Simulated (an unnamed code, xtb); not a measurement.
System: CH2, singlet (an excited state: the ground state is a triplet): symmetric bend, bond length relaxed. Scanned: H-C-H angle. Other coordinates (C-H bond length) were minimised at PBE0/def2-TZVP.

Levels: GFN1-xTB (xtb); NEVPT4(SD)/def2-SVP = FIC NEVPT4(SD) on CASSCF(6,6)/def2-SVP, frozen core (unnamed code); FCI/def2-SVP = full CI/def2-SVP, frozen core in the unnamed code.

Energies relative to the lowest point of each profile, in mEh:

```json
[
 {"a / °": "172.25", "GFN1-xTB": "39.3", "NEVPT4(SD)/def2-SVP": "45.0"},
 {"a / °": "162.76", "GFN1-xTB": "36.2", "NEVPT4(SD)/def2-SVP": "42.9"},
 {"a / °": "157.17", "GFN1-xTB": "32.6", "NEVPT4(SD)/def2-SVP": "40.5"},
 {"a / °": "148.27", "GFN1-xTB": "25.3", "NEVPT4(SD)/def2-SVP": "34.4"},
 {"a / °": "132.68", "GFN1-xTB": "11.9", "NEVPT4(SD)/def2-SVP": "19.2"},
 {"a / °": "122.72", "GFN1-xTB": "4.9", "NEVPT4(SD)/def2-SVP": "9.9"},
 {"a / °": "116.07", "GFN1-xTB": "1.7", "NEVPT4(SD)/def2-SVP": "5.0"},
 {"a / °": "108.95", "GFN1-xTB": "0.0", "NEVPT4(SD)/def2-SVP": "1.5"},
 {"a / °": "100.83", "GFN1-xTB": "0.5", "NEVPT4(SD)/def2-SVP": "0.0"},
 {"a / °": "84.07", "GFN1-xTB": "12.0", "NEVPT4(SD)/def2-SVP": "6.9"},
 {"a / °": "75.40", "GFN1-xTB": "24.7", "NEVPT4(SD)/def2-SVP": "16.3"},
 {"a / °": "68.73", "GFN1-xTB": "38.0", "NEVPT4(SD)/def2-SVP": "26.6"}
]
```

### Question
Estimate the FCI/def2-SVP values at these points.

### Answer
172.25: 45.7; 162.76: 43.2; 157.17: 40.4; 148.27: 33.7; 132.68: 18.5; 122.72: 9.5; 116.07: 4.7; 108.95: 1.4; 100.83: 0.0; 84.07: 7.1; 75.40: 16.6; 68.73: 27.0 (mEh).

The scan ran from 180.0 to 60.0; beyond the range shown the relaxed coordinates jump or full CI changes its symmetry label.
